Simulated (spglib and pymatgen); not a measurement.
## CaHI in P4/nmm

Space group P4/nmm, origin choice 1 (No. 129); a = 4.023 Å, b = 4.023 Å, c = 9.343 Å, α = 90.00°, β = 90.00°, γ = 90.00°

| atom | site | symmetry | x | y | z |
|---|---|---|---|---|---|
| Ca | 2c | 4mm | 0.0000 | 0.5000 | 0.1302 |
| H | 2a | -4m2 | 0.0000 | 0.0000 | 0.0000 |
| I | 2c | 4mm | 0.5000 | 0.0000 | 0.3002 |

The cell is strained by -3 % along [010]; perpendicular directions and fractional coordinates are kept.

Question: Give the symmetry of the changed crystal and its independent sites.

Answer: Orthorhombic, point group mmm (order 8, from 16), Pearson symbol oP6. (No energy is implied.) Sites in one of the equivalent settings:

Space group Pmmn, origin choice 1 (No. 59); a = 3.9026 Å, b = 4.0233 Å, c = 9.3431 Å, α = β = γ = 90.00°

| atom | site | symmetry | x | y | z |
|---|---|---|---|---|---|
| Ca | 2b | mm2 | 0.0000 | 0.5000 | 0.1302 |
| H | 2a | mm2 | 0.0000 | 0.0000 | 0.0000 |
| I | 2b | mm2 | 0.5000 | 0.0000 | 0.3002 |

Coordinates from mp-24204 of the Materials Project (computed, not measured). Analysis: spglib and pymatgen, 0.01 Å.
